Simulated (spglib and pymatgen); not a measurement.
SmGa₄Ni: a form to analyse

Space group Cmcm (No. 63); a = 4.183 Å, b = 15.430 Å, c = 6.537 Å, α = β = γ = 90.00°

```
atom  site  symmetry       x       y       z
----  ----  --------  ------  ------  ------
Sm      4c       m2m  0.0000  0.1175  0.2500
Ga      4b     2/m..  0.0000  0.5000  0.0000
Ga      4c       m2m  0.0000  0.0726  0.7500
Ga      8f       m..  0.0000  0.3138  0.0521
Ni      4c       m2m  0.0000  0.2240  0.7500
```

Q: List the spots of the zero-order Laue zone for the beam along [112].

A: one of each Friedel pair, out to 0.74 1/Å (kinematic intensities, thin crystal, no double diffraction; above 0.5 % of the strongest):

| hkl | g (1/Å) | d (Å) | I (%) |
|---|---|---|---|
| 0 2 -1 | 0.201 | 4.987 | 5.4 |
| 1 -1 0 | 0.248 | 4.037 | 13 |
| 1 1 -1 | 0.291 | 3.435 | 5.3 |
| 1 -3 1 | 0.344 | 2.907 | 24 |
| 0 4 -2 | 0.401 | 2.494 | 78 |
| 1 3 -2 | 0.434 | 2.303 | 46 |
| 2 -2 0 | 0.495 | 2.018 | 2.9 |
| 1 -5 2 | 0.506 | 1.977 | 8.5 |
| 2 -4 1 | 0.565 | 1.770 | 3.3 |
| 0 6 -3 | 0.602 | 1.662 | 27 |
| 1 5 -3 | 0.611 | 1.638 | 21 |
| 2 -6 2 | 0.688 | 1.453 | 100 |
| 1 -7 3 | 0.688 | 1.453 | 45 |
| 2 4 -3 | 0.712 | 1.405 | 15 |
| 3 -1 -1 | 0.736 | 1.358 | 1.0 |
| 3 -3 0 | 0.743 | 1.346 | 1.3 |

The structure is the DFT-relaxed one (GGA, GGA+U or r2SCAN) of Materials Project entry mp-1102499. (spglib and pymatgen; tolerance 0.01 Å.)
